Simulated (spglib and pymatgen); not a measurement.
BaMg2FeH8: trigonal, a = 4.5565 Å, b = 4.5565 Å, c = 6.9699 Å, α = 90.00°, β = 90.00°, γ = 120.00°.

Q: Compute d for (3 -1 3) and (-1 2 2) and their interplanar angle.

A: d(3 -1 3) = 1.255 Å, d(-1 2 2) = 1.907 Å, angle between normals 86.3°; both lie in the zone [-8 -9 5].

Q: Compute d for (-2 3 1) and (323) and their interplanar angle.

A: d(-2 3 1) = 1.458 Å, d(323) = 0.844 Å, angle between normals 74.1°; both lie in the zone [7 9 -13].

Q: Compute d for (-1 1 0) and (1 -1 3) and their interplanar angle.

A: d(-1 1 0) = 3.946 Å, d(1 -1 3) = 2.002 Å, angle between normals 120.5°; both lie in the zone [110].

Coordinates from mp-643264 of the Materials Project (computed, not measured). By spglib and pymatgen, symprec 0.01 Å.
